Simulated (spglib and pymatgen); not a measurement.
Space group Cmcm (No. 63); a = c = 4.334 Å, b = 17.065 Å, α = β = γ = 90.00°

| atom | site | symmetry | x | y | z |
|---|---|---|---|---|---|
| Nd | 4c | m2m | 0.0000 | 0.1087 | 0.7500 |
| Ge | 4c | m2m | 0.0000 | 0.5406 | 0.2500 |
| Ge | 4c | m2m | 0.0000 | 0.2505 | 0.2500 |
| Rh | 4c | m2m | 0.0000 | 0.6804 | 0.2500 |

Task: List all atoms of the conventional cell.

Result: 16 atoms, in fractional coordinates:

```
atom       x       y       z
----  ------  ------  ------
Nd    0.0000  0.1087  0.7500
Nd    0.0000  0.8913  0.2500
Nd    0.5000  0.3913  0.2500
Nd    0.5000  0.6087  0.7500
Ge    0.0000  0.4594  0.7500
Ge    0.0000  0.5406  0.2500
Ge    0.5000  0.0406  0.2500
Ge    0.5000  0.9594  0.7500
Ge    0.0000  0.2505  0.2500
Ge    0.0000  0.7495  0.7500
Ge    0.5000  0.2495  0.7500
Ge    0.5000  0.7505  0.2500
Rh    0.0000  0.3196  0.7500
Rh    0.0000  0.6804  0.2500
Rh    0.5000  0.1804  0.2500
Rh    0.5000  0.8196  0.7500
```

Coordinates from mp-1087501 of the Materials Project (computed, not measured). By spglib and pymatgen, symprec 0.01 Å.
